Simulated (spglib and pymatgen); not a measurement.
## Ce(ZnP)₃: a form to analyse

The cell below is in an arbitrary setting: basis, origin, orientation and order of atoms are not standard.

```cif
data_Ce2P6Zn6
_chemical_formula_sum 'Ce2 P6 Zn6'
_space_group_name_H-M_alt 'P 1'
_space_group_IT_number 1
_cell_length_a 4.02763
_cell_length_b 20.45585
_cell_length_c 6.97606
_cell_angle_alpha 80.182
_cell_angle_beta 150.000
_cell_angle_gamma 95.650
loop_
_space_group_symop_operation_xyz
  'x, y, z'
loop_
_atom_site_label
_atom_site_type_symbol
_atom_site_fract_x
_atom_site_fract_y
_atom_site_fract_z
_atom_site_occupancy
Ce1 Ce 0.71450 0.97295 0.85280 1
Ce2 Ce 0.21450 0.47295 0.35280 1
P1 P 0.30304 0.38441 0.77467 1
P2 P 0.12596 0.56149 0.93093 1
P3 P 0.80304 0.88441 0.60801 1
P4 P 0.96450 0.72295 0.43613 1
P5 P 0.46450 0.22295 0.26947 1
P6 P 0.62596 0.06149 0.09759 1
Zn1 Zn 0.84511 0.84234 0.31674 1
Zn2 Zn 0.58389 0.10356 0.38886 1
Zn3 Zn 0.34511 0.34234 0.15008 1
Zn4 Zn 0.46450 0.22295 0.93613 1
Zn5 Zn 0.08389 0.60356 0.55552 1
Zn6 Zn 0.96450 0.72295 0.76947 1
```

Question: Reduce this cell to its standard setting and name the space group.

Answer: Hexagonal, point group 6/mmm, Pearson symbol hP14; the primitive cell holds 14 atoms. Sites, in one of the equivalent choices of origin:

Space group P6₃/mmc (No. 194); a = 4.0276 Å, b = 4.0276 Å, c = 20.0554 Å, α = 90.00°, β = 90.00°, γ = 120.00°

```tsv
atom	site	symmetry	x	y	z
Ce	2a	-3m.	0.0000	0.0000	0.0000
Zn	2d	-6m2	0.6667	0.3333	0.2500
Zn	4f	3m.	0.3333	0.6667	0.1306
P	4f	3m.	0.6667	0.3333	0.0885
P	2c	-6m2	0.3333	0.6667	0.2500
```

The structure is the DFT-relaxed one (GGA, GGA+U or r2SCAN) of Materials Project entry mp-1213847. (spglib and pymatgen; tolerance 0.01 Å.)
